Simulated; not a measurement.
## zigzag graphene nanoribbon (N = 6, F edges): bands by functional and under strain

Wanted: the relaxed geometry and the bands of the zigzag graphene nanoribbon (N = 6, F edges).

Method: DFT PBE, plane waves, PAW; relaxation of a wire's period, in the first sound run; inputs show where later runs differ.

Report form: the programs' logs are mostly left out.

### 1. Set-up

The cell holds 14 atoms: 2 F and 12 C. Cell: a = 21.020 Å, b = 7.000 Å, c = 2.460 Å, α = 90.0°, β = 90.0°, γ = 90.0°. Vacuum lies along a and b. The structure's axis is c.

Coordinates:

```cif
data_structure
_symmetry_space_group_name_H-M 'P 1'
_symmetry_Int_Tables_number 1
_cell_length_a 21.0200
_cell_length_b 7.0000
_cell_length_c 2.4595
_cell_angle_alpha 90.000
_cell_angle_beta 90.000
_cell_angle_gamma 90.000
_cell_volume 361.89
loop_
_atom_site_label
_atom_site_type_symbol
_atom_site_fract_x
_atom_site_fract_y
_atom_site_fract_z
_atom_site_occupancy
F1 F 0.16651 0.50000 0.00000 1
C2 C 0.22978 0.50000 0.00000 1
C3 C 0.36489 0.50000 0.00000 1
C4 C 0.43245 0.50000 0.00000 1
C5 C 0.56755 0.50000 0.00000 1
C6 C 0.63511 0.50000 0.00000 1
C7 C 0.77022 0.50000 0.00000 1
F8 F 0.83349 0.50000 0.00000 1
C9 C 0.26356 0.50000 0.50000 1
C10 C 0.33111 0.50000 0.50000 1
C11 C 0.46622 0.50000 0.50000 1
C12 C 0.53378 0.50000 0.50000 1
C13 C 0.66889 0.50000 0.50000 1
C14 C 0.73644 0.50000 0.50000 1
```

### 2. Relaxation of atoms and period

Band widths follow the bond lengths, so the wire is relaxed first. The atoms and the third cell vector are free; the box across stays fixed as vacuum. Moments are seeded so that a magnetic state can form if it lies lower. A Fermi-Dirac smearing is set since the result may be a metal. The pressure printed is a third of the stress's trace over the whole box, vacuum included; only the stress along the axis is relaxed.

Input file input.yaml:

```yaml
crystal:
  lattice:
    - [21.02, 0.0, 0.0]
    - [0.0, 7.0, 0.0]
    - [0.0, 0.0, 2.4595121467]
  atoms:
    - { symbol: F, position: [0.166508088, 0.5, 0.0] }
    - { symbol: C, position: [0.229781161, 0.5, 0.0], spin: 0.5 }
    - { symbol: C, position: [0.36489058, 0.5, 0.0] }
    - { symbol: C, position: [0.43244529, 0.5, 0.0] }
    - { symbol: C, position: [0.56755471, 0.5, 0.0] }
    - { symbol: C, position: [0.63510942, 0.5, 0.0] }
    - { symbol: C, position: [0.770218839, 0.5, 0.0], spin: -0.5 }
    - { symbol: F, position: [0.833491912, 0.5, 0.0] }
    - { symbol: C, position: [0.263558516, 0.5, 0.5] }
    - { symbol: C, position: [0.331113225, 0.5, 0.5] }
    - { symbol: C, position: [0.466222645, 0.5, 0.5] }
    - { symbol: C, position: [0.533777355, 0.5, 0.5] }
    - { symbol: C, position: [0.668886775, 0.5, 0.5] }
    - { symbol: C, position: [0.736441484, 0.5, 0.5] }
magnetization:
  spin_polarized: true
kpoints:
  mp_grid: { grid: [1, 1, 33] }
scf:
  occupations: { method: fermi_dirac, width: 0.05 }
hamiltonian:
  xc: pbe
relax:
  cell: { fix: [a, b, alpha, beta, gamma] }
  max_steps: 60
```

Launch:

```console
$ dft run input.yaml --threads 4 --pin off --max-ram 16384MiB --backend cpu --events-out ev --progress --plain --runs-dir out
```

It took 1.7 min on 4 threads of Intel Xeon Platinum 8259CL at 2.50GHz (Skylake/Cascade Lake), shared host; peak memory 1 GiB; 6.3 min of CPU time.

Step by step:

```
step  energy less that of the first step (eV)  largest force component (eV/Å)  pressure (GPa)  volume (Å³)
   1                                   0.0000                          1.8228            0.66       361.89
   2                                  -0.0557                          0.8643            0.24       363.44
   3                                  -0.0705                          0.0813            0.13       363.49
   4                                  -0.0703                          0.0214           -0.01       363.91
   5                                  -0.0705                          0.0018            0.04       363.80
  6*                                  -0.0733                          0.0018            0.05       363.80
```

Relaxation steps marked * repeat the geometry before them on a plane-wave basis chosen anew for their cell, so energy and pressure can jump there.

Forces are held to the 4 operations that the run works with; a distortion that breaks them can't arise in this run.

```
cell as run  before  after  change
      c (Å)   2.460  2.472  +0.5 %
```

The atoms that moved most (Å, along periodic axes as changes of fractional coordinates times the final cell, across vacuum about the mean position):

```
atom      dx     dy     dz  length
  C9  -0.028  0.000  0.000   0.028
 C14   0.028  0.000  0.000   0.028
  C6   0.013  0.000  0.000   0.013
  C3  -0.013  0.000  0.000   0.013
  C7  -0.010  0.000  0.000   0.010
  C2   0.010  0.000  0.000   0.010
 C10  -0.008  0.000  0.000   0.008
 C13   0.008  0.000  0.000   0.008
```

Numbers from this step:

```yaml
energy_at_zero_smearing: -4625.4285 eV
absolute_moment: 0.8304 μB
cell_length_along_the_wire: 2.472 Å
```

The cell's length comes to 2.472 Å with an absolute moment of 0.83 μB a cell.

### 3. Bands of the perfect wire

This step: DFT PBE, plane waves, PAW; bands of a perfect wire.

At the relaxed period the bands are computed along the axis; those that cross an energy going forward count the channels that a perfect wire would open there.

Input file input.yaml:

```yaml
crystal:
  lattice:
    - [21.02, 0.0, 0.0]
    - [0.0, 7.0, 0.0]
    - [0.0, 0.0, 2.4724671412]
  atoms:
    - { symbol: F, position: [0.166557262, 0.5, 0.0], spin: 0.06 }
    - { symbol: C, position: [0.230265157, 0.5, 0.0], spin: 0.18 }
    - { symbol: C, position: [0.364254213, 0.5, 0.0] }
    - { symbol: C, position: [0.432319061, 0.5, 0.0] }
    - { symbol: C, position: [0.567680983, 0.5, 0.0] }
    - { symbol: C, position: [0.635745807, 0.5, 0.0] }
    - { symbol: C, position: [0.769734804, 0.5, 0.0], spin: -0.18 }
    - { symbol: F, position: [0.833442686, 0.5, 0.0], spin: -0.06 }
    - { symbol: C, position: [0.26220516, 0.5, 0.5] }
    - { symbol: C, position: [0.330744728, 0.5, 0.5], spin: 0.06 }
    - { symbol: C, position: [0.466001646, 0.5, 0.5] }
    - { symbol: C, position: [0.533998405, 0.5, 0.5] }
    - { symbol: C, position: [0.66925527, 0.5, 0.5], spin: -0.06 }
    - { symbol: C, position: [0.737794816, 0.5, 0.5] }
magnetization:
  spin_polarized: true
kpoints:
  mp_grid: { grid: [1, 1, 33] }
  band_path: { path: ["Γ", Z], npoints: 50 }
scf:
  occupations: { method: fermi_dirac, width: 0.05 }
hamiltonian:
  xc: pbe
output:
  dos: { e_range: [-5, 4] }
  write_potential: true
  write_density: true
  volumetric_format: npy
  elf: true
```

It took 53 s on 4 threads; peak memory 1.3 GiB; 3.5 min of CPU time.

This step gave:

* energy at zero smearing: -4625.4287 eV
* band gap: 0.424 eV

The electronic bands at the labelled points (eV, zero at the Fermi level):

```
  point  up 31  up 32  up 33  up 34  down 31  down 32  down 33  down 34
      Γ  -2.80   2.33   2.84   3.17    -2.80     2.33     2.84     3.17
halfway  -1.57   1.50   2.82   4.22    -1.57     1.50     2.82     4.22
      Z  -0.28   0.33   1.57   1.84    -0.28     0.33     1.57     1.84
```

Spin density in the ca plane at fractional y = 0.500, with atoms of F and C within 0.2 Å of it.

Values in units of 1e-2 e/Å³, 24 rows by 13 columns, each cell a mean:
```
 0.0  0.0  0.0  0.0  0.0  0.0  0.0  0.0  0.0  0.0  0.0  0.0  0.0
 0.0  0.0  0.0  0.0  0.0  0.0  0.0  0.0  0.0  0.0  0.0  0.0  0.0
 0.0  0.0  0.0  0.0  0.0  0.0  0.0  0.0  0.0  0.0  0.0  0.0  0.0
-3.5 -1.6 -0.2  0.0  0.0  0.0  0.0  0.0  0.0  0.0  0.0 -0.2 -1.6
-0.9 -0.5 -0.1  0.0  0.0  0.0  0.1  0.1  0.0  0.0  0.0 -0.1 -0.5
-9.0 -5.5 -1.4 -0.3  0.4  0.8  1.1  1.1  0.8  0.4 -0.3 -1.4 -5.5
-0.1  0.0  0.1  0.4  0.7  1.2  1.7  1.7  1.2  0.7  0.4  0.1  0.0
 0.1  0.1  0.0 -0.1 -0.2 -0.8 -2.0 -2.0 -0.8 -0.2 -0.1  0.0  0.1
 1.2  0.9  0.5  0.2  0.0 -0.3 -0.7 -0.7 -0.3  0.0  0.2  0.5  0.9
-0.1  0.0  0.0  0.0  0.0  0.0  0.0  0.0  0.0  0.0  0.0  0.0  0.0
-1.1 -0.7 -0.2 -0.1  0.1  0.2  0.4  0.4  0.2  0.1 -0.1 -0.2 -0.7
 0.0  0.0  0.0  0.1  0.1  0.3  0.5  0.5  0.3  0.1  0.1  0.0  0.0
 0.1  0.0  0.0 -0.1 -0.2 -0.4 -0.8 -0.8 -0.4 -0.2 -0.1  0.0  0.0
 1.2  0.8  0.3  0.1  0.0 -0.1 -0.2 -0.2 -0.1  0.0  0.1  0.3  0.8
-0.3 -0.2 -0.1 -0.1  0.0  0.0  0.0  0.0  0.0  0.0 -0.1 -0.1 -0.2
-1.0 -0.8 -0.4 -0.1  0.1  0.6  1.6  1.6  0.6  0.1 -0.1 -0.4 -0.8
-0.1 -0.1  0.0  0.0  0.1  0.4  1.0  1.0  0.4  0.1  0.0  0.0 -0.1
 0.7  0.4  0.0 -0.4 -0.9 -1.5 -2.1 -2.1 -1.5 -0.9 -0.4  0.0  0.4
 8.6  5.3  1.4  0.4 -0.2 -0.4 -0.6 -0.6 -0.4 -0.2  0.4  1.4  5.3
 2.9  1.3  0.2  0.0 -0.1  0.0  0.0  0.0  0.0 -0.1  0.0  0.2  1.3
 1.3  0.6  0.1  0.0  0.0  0.0  0.0  0.0  0.0  0.0  0.0  0.1  0.6
 0.0  0.0  0.0  0.0  0.0  0.0  0.0  0.0  0.0  0.0  0.0  0.0  0.0
 0.0  0.0  0.0  0.0  0.0  0.0  0.0  0.0  0.0  0.0  0.0  0.0  0.0
 0.0  0.0  0.0  0.0  0.0  0.0  0.0  0.0  0.0  0.0  0.0  0.0  0.0
```
Columns run along c (2.5 Å), rows up along a (21.0 Å). Atoms in or near the plane, at fractional coordinates: F at (0.00, 0.17), C at (0.00, 0.23), C at (0.00, 0.36), C at (0.00, 0.43), C at (0.00, 0.57), C at (0.00, 0.64), C at (0.00, 0.77), F at (0.00, 0.83), C at (0.50, 0.26), C at (0.50, 0.33), C at (0.50, 0.47), C at (0.50, 0.53), C at (0.50, 0.67), C at (0.50, 0.74).

Electrostatic potential energy in the ca plane at fractional y = 0.500, with atoms of F and C within 0.2 Å of it. With pseudopotentials it is smooth inside the atoms' cores, unlike the true potential.

Values in eV, 24 rows by 13 columns, each cell a mean:
```
  4   4   4   4   4   4   4   4   4   4   4   4   4
  4   4   4   4   4   4   4   4   4   4   4   4   4
  3   3   4   4   4   5   5   5   5   4   4   4   3
-37 -34 -26 -12   2   3   4   4   3   2 -12 -26 -34
-45 -40 -28 -13  -2   0   1   1   0  -2 -13 -28 -40
-70 -65 -46 -25 -19 -25 -31 -31 -25 -19 -25 -46 -65
 -9  -8  -8 -12 -28 -47 -58 -58 -47 -28 -12  -8  -8
 -7  -7  -7 -12 -27 -47 -58 -58 -47 -27 -12  -7  -7
-67 -62 -44 -24 -18 -25 -32 -32 -25 -18 -24 -44 -62
-41 -36 -24 -11  -5  -2  -1  -1  -2  -5 -11 -24 -36
-63 -58 -41 -23 -22 -31 -39 -39 -31 -22 -23 -41 -58
 -4  -4  -5 -10 -24 -41 -51 -51 -41 -24 -10  -5  -4
-11 -10  -9 -13 -31 -52 -64 -64 -52 -31 -13  -9 -10
-69 -64 -45 -23 -15 -19 -23 -23 -19 -15 -23 -45 -64
-43 -39 -26 -12  -5  -3  -2  -2  -3  -5 -12 -26 -39
-55 -52 -36 -23 -26 -39 -48 -48 -39 -26 -23 -36 -52
 -3  -3  -4  -9 -21 -36 -46 -46 -36 -21  -9  -4  -3
-20 -18 -14 -16 -33 -55 -68 -68 -55 -33 -16 -14 -18
-68 -64 -45 -23 -12 -14 -16 -16 -14 -12 -23 -45 -64
-45 -42 -31 -16  -2   1   2   2   1  -2 -16 -31 -42
-25 -23 -16  -5   3   4   4   4   4   3  -5 -16 -23
  4   4   4   4   4   5   5   5   5   4   4   4   4
  4   4   4   4   4   4   4   4   4   4   4   4   4
  4   4   4   4   4   4   4   4   4   4   4   4   4
```
Columns run along c (2.5 Å; values clipped at the 3rd and 97th percentile), rows up along a (21.0 Å). Atoms in or near the plane, at fractional coordinates: F at (0.00, 0.17), C at (0.00, 0.23), C at (0.00, 0.36), C at (0.00, 0.43), C at (0.00, 0.57), C at (0.00, 0.64), C at (0.00, 0.77), F at (0.00, 0.83), C at (0.50, 0.26), C at (0.50, 0.33), C at (0.50, 0.47), C at (0.50, 0.53), C at (0.50, 0.67), C at (0.50, 0.74).

ELF in the ca plane at fractional y = 0.500, with atoms of F and C within 0.2 Å of it. It is the smooth field of the valence electrons, not physical close to the nuclei.

Ten even steps from '0' (0.00) to '9' (0.86), each cell a mean:
```
0000000000000
0000000000000
3322100001223
7899730037998
7776410014677
1379974479973
2357765567753
3357765567753
2479974479974
8886421124688
2489974479984
2346776677643
3467764467764
2478864468874
8886421124688
3589974479985
1236777777632
3478853358874
2367764467763
7787520025787
8888620026888
1111000000111
0000000000000
0000000000000
```
Columns run along c (2.5 Å), rows up along a (21.0 Å). Atoms in or near the plane, at fractional coordinates: F at (0.00, 0.17), C at (0.00, 0.23), C at (0.00, 0.36), C at (0.00, 0.43), C at (0.00, 0.57), C at (0.00, 0.64), C at (0.00, 0.77), F at (0.00, 0.83), C at (0.50, 0.26), C at (0.50, 0.33), C at (0.50, 0.47), C at (0.50, 0.53), C at (0.50, 0.67), C at (0.50, 0.74).

The gap is 0.424 eV, with an absolute moment of 0.83 μB a cell.

### 4. Another level of theory, k-mesh 1×1×25

This step: DFT LDA, plane waves, PAW; bands of a perfect wire at the PBE geometry.

The atoms stay at the PBE geometry and the functional changes. At fixed atoms LDA and the gradient-corrected functionals usually give like bands; this run checks that. Against the first PBE run of this kind, the mesh along the wire has 25 points against 33.

Changes to input.yaml since step 3:

```diff
@@ -23,3 +23,3 @@
 kpoints:
-  mp_grid: { grid: [1, 1, 33] }
+  mp_grid: { grid: [1, 1, 25] }
   band_path: { path: ["Γ", Z], npoints: 50 }
@@ -28,8 +28,2 @@
 hamiltonian:
-  xc: pbe
-output:
-  dos: { e_range: [-5, 4] }
-  write_potential: true
-  write_density: true
-  volumetric_format: npy
-  elf: true
+  xc: lda
```

Run time: 44 s. Hardware: 4 threads; peak memory 1.3 GiB.

This step gave:

```yaml
energy_at_zero_smearing: -4500.1636 eV
absolute_moment: 0.6174 μB
band_gap: 0.263 eV
```

The electronic bands at the labelled points (eV, zero at the Fermi level):

```
  point  up 31  up 32  up 33  up 34  down 31  down 32  down 33  down 34
      Γ  -2.78   2.30   3.02   3.34    -2.78     2.30     3.02     3.34
halfway  -1.56   1.50   2.81   4.19    -1.56     1.50     2.81     4.19
      Z  -0.18   0.19   1.55   1.82    -0.18     0.19     1.55     1.82
```

The gap is 0.263 eV, against 0.424 eV under PBE at the relaxed period, with an absolute moment of 0.62 μB a cell.

### 5. Another level of theory, k-mesh 1×1×25 (run 2)

This step: DFT PBEsol, plane waves, PAW; bands of a perfect wire at the PBE geometry.

Changes to input.yaml since step 4:

```diff
@@ -28,2 +28,2 @@
 hamiltonian:
-  xc: lda
+  xc: pbesol
```

Run time: 41 s. Hardware: 4 threads; peak memory 1.3 GiB.

The electronic bands at the labelled points (eV, zero at the Fermi level):

```
  point  up 31  up 32  up 33  up 34  down 31  down 32  down 33  down 34
      Γ  -2.80   2.31   2.99   3.30    -2.80     2.31     2.99     3.30
halfway  -1.58   1.50   2.82   4.22    -1.58     1.50     2.82     4.22
      Z  -0.25   0.28   1.55   1.82    -0.25     0.28     1.55     1.82
```

The gap is 0.37 eV, against 0.424 eV under PBE at the relaxed period, with an absolute moment of 0.76 μB a cell.

### 6. Another level of theory, cutoff 500 eV, k-mesh 1×1×25

This step: DFT r2SCAN, plane waves, PAW; bands of a perfect wire at the PBE geometry.

The atoms stay at the PBE geometry and the functional changes. r2SCAN also reads the kinetic-energy density; it often gives larger moments and wider gaps than PBE, at a higher cost. Against the first PBE run of this kind, the cutoff is 500 eV against 420 and the mesh along the wire has 25 points against 33.

Changes to input.yaml since step 5:

```diff
@@ -28,2 +28,2 @@
 hamiltonian:
-  xc: pbesol
+  xc: r2scan
```

Run time: 1.8 min. Hardware: 4 threads; peak memory 2.1 GiB.

The gap is 0.912 eV, against 0.424 eV under PBE at the relaxed period, with an absolute moment of 1.48 μB a cell.

### 7. Another level of theory, k-mesh 1×1×25 (run 3)

This step: DFT PBE, plane waves, PAW; bands of a perfect wire at the PBE geometry.

The same atoms without spin show what the magnetic order does to the bands. Against the first PBE run of this kind, the mesh along the wire has 25 points against 33.

Input file input.yaml:

```yaml
crystal:
  lattice:
    - [21.02, 0.0, 0.0]
    - [0.0, 7.0, 0.0]
    - [0.0, 0.0, 2.4724671412]
  atoms:
    - { symbol: F, position: [0.166557262, 0.5, 0.0] }
    - { symbol: C, position: [0.230265157, 0.5, 0.0] }
    - { symbol: C, position: [0.364254213, 0.5, 0.0] }
    - { symbol: C, position: [0.432319061, 0.5, 0.0] }
    - { symbol: C, position: [0.567680983, 0.5, 0.0] }
    - { symbol: C, position: [0.635745807, 0.5, 0.0] }
    - { symbol: C, position: [0.769734804, 0.5, 0.0] }
    - { symbol: F, position: [0.833442686, 0.5, 0.0] }
    - { symbol: C, position: [0.26220516, 0.5, 0.5] }
    - { symbol: C, position: [0.330744728, 0.5, 0.5] }
    - { symbol: C, position: [0.466001646, 0.5, 0.5] }
    - { symbol: C, position: [0.533998405, 0.5, 0.5] }
    - { symbol: C, position: [0.66925527, 0.5, 0.5] }
    - { symbol: C, position: [0.737794816, 0.5, 0.5] }
kpoints:
  mp_grid: { grid: [1, 1, 25] }
  band_path: { path: ["Γ", Z], npoints: 50 }
scf:
  occupations: { method: fermi_dirac, width: 0.05 }
hamiltonian:
  xc: pbe
```

Run time: 11 s. Hardware: 4 threads; peak memory 0.91 GiB; 43 s of CPU time.

The electronic bands at the labelled points (eV, zero at the Fermi level):

```
  point  band 28  band 29  band 30  band 31  band 32  band 33  band 34  band 35
      Γ    -3.68    -3.66    -3.38    -2.80     2.34     2.85     3.17     3.61
halfway    -4.77    -3.73    -2.61    -1.57     1.51     2.82     4.22     4.32
      Z    -2.75    -2.57    -2.55     0.00     0.01     1.59     1.85     1.87
```

Of the bands kept, 1 crosses the Fermi level on this path.

(Continued in part 2 of 2.)

[Logs are printed without paths, hosts, clocks, repeated set-up lines and the standing remarks that a program may print on its own settings, such as how far it seeks lower states.]

[Hosts, paths, dates, database ids (printed as entryN), source tags and the programs' standing remarks are cut or masked in the printed files.]
